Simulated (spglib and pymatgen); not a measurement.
This cell was written in a non-standard basis with a shifted origin.

```
CELL_PARAMETERS angstrom
      1.99103    -3.44857     0.00000
      1.99103     3.44857     0.00000
     -3.98206     0.00000     6.82385
ATOMIC_POSITIONS crystal
  Li 0.36126 0.53453 0.68983
  Na 0.36410 0.87071 0.35934
  S  0.94302 0.78296 0.60492
  S  0.73842 0.91169 0.06699
  Zn 0.28291 0.12285 0.94481
```

**Question.** Determine the space group and list the independent atoms.

**Answer.** Trigonal, point group 3m, Pearson symbol hP5; the primitive cell holds 5 atoms. Sites, in one of the equivalent choices of origin:

Space group P3m1 (No. 156); a = b = 3.982 Å, c = 6.824 Å, α = β = 90.00°, γ = 120.00°

```
atom  site  symmetry       x       y       z
----  ----  --------  ------  ------  ------
Na      1a       3m.  0.0000  0.0000  0.0262
Li      1b       3m.  0.3333  0.6667  0.3567
Zn      1c       3m.  0.6667  0.3333  0.6116
S       1b       3m.  0.3333  0.6667  0.7338
S       1c       3m.  0.6667  0.3333  0.2717
```

Structure: Materials Project mp-1220972, relaxed with DFT. By spglib and pymatgen, symprec 0.01 Å.
